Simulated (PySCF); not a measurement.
## Exercise with solution: oscillator strength and radiative lifetime

CH6O2Si2, SMILES O=C(O)[SiH2][SiH3].

Geometry optimised at ωB97X-D3(BJ)/def2-SVP. Other conformers were not sampled.

TDA-CAM-B3LYP/def2-SVPD run with PySCF puts the first singlet state with f over 0.02 at 7.11 eV (vertical), with the transition dipole (-0.362, 0.246, -0.209) in atomic units.

**Question.** Find the oscillator strength, the wavelength and the radiative lifetime that this transition would have in vacuum if emission retraced absorption.

**Answer.** 
|μ|² = 0.2352 au, so |μ| = 1.23 D. ΔE = 7.11/27.211 = 0.2613 hartree. f = (2/3) ΔE |μ|² = 0.041 (the program prints 0.041).
λ = 1239.84/7.11 = 174 nm; ν = 57346 cm⁻¹.
Einstein's coefficient A = 0.6670 ν² f s⁻¹ (ν in cm⁻¹) = 9.0e7 s⁻¹, so τ = 1/A = 11 ns. This state is S2; the lower singlet has f = 0.005. The figure is the radiative limit of this one transition; relaxation, internal conversion, crossing to triplets and a medium change what is measured.
